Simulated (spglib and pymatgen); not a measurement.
**NdHo₃ structure problem**

```cif
data_Ho6Nd2
_chemical_formula_sum 'Nd2 Ho6'
_space_group_name_H-M_alt 'P63/mmc'
_space_group_IT_number 194
_space_group_name_Hall '-P 6c 2c'
_cell_length_a 7.25702
_cell_length_b 7.25702
_cell_length_c 5.79867
_cell_angle_alpha 90.000
_cell_angle_beta 90.000
_cell_angle_gamma 120.000
loop_
_atom_site_label
_atom_site_type_symbol
_atom_site_symmetry_multiplicity
_atom_site_Wyckoff_symbol
_atom_site_fract_x
_atom_site_fract_y
_atom_site_fract_z
_atom_site_occupancy
Nd1 Nd 2 d 0.66667 0.33333 0.25000 1
Ho1 Ho 6 h 0.16478 0.32957 0.25000 1
```

Which lines does a powder of this crystal give with Cu Kα radiation (λ = 1.54184 Å)?

Simulated powder pattern, Cu Kα, λ = 1.54184 Å (kinematic, ideal powder, no thermal factors, no anomalous dispersion; the 30 strongest lines at most, above 1 %, up to 2θ = 90°):

```csv
2θ (°),d (Å),I/Imax (%),hkl
28.40,3.142,23,(2 0 -2 0)
30.84,2.899,25,(0002)
32.41,2.763,100,(2 0 -2 1)
42.42,2.131,16,(2 0 -2 2)
50.29,1.814,20,(2 2 -4 0)
55.84,1.646,22,(2 0 -2 3)
58.77,1.571,3.1,(4 0 -4 0)
60.17,1.538,23,(2 2 -4 2)
61.11,1.517,16,(4 0 -4 1)
64.25,1.450,3.1,(0004)
67.85,1.381,4.0,(4 0 -4 2)
71.70,1.316,3.4,(2 0 -2 4)
78.44,1.219,8.0,(4 0 -4 3)
80.94,1.188,2.5,(4 2 -6 0)
82.99,1.164,14,(4 2 -6 1)
85.80,1.133,8.7,(2 2 -4 4)
89.08,1.099,4.0,(4 2 -6 2)
```

Structure: Materials Project mp-973685, relaxed with DFT. (spglib and pymatgen; tolerance 0.01 Å.)
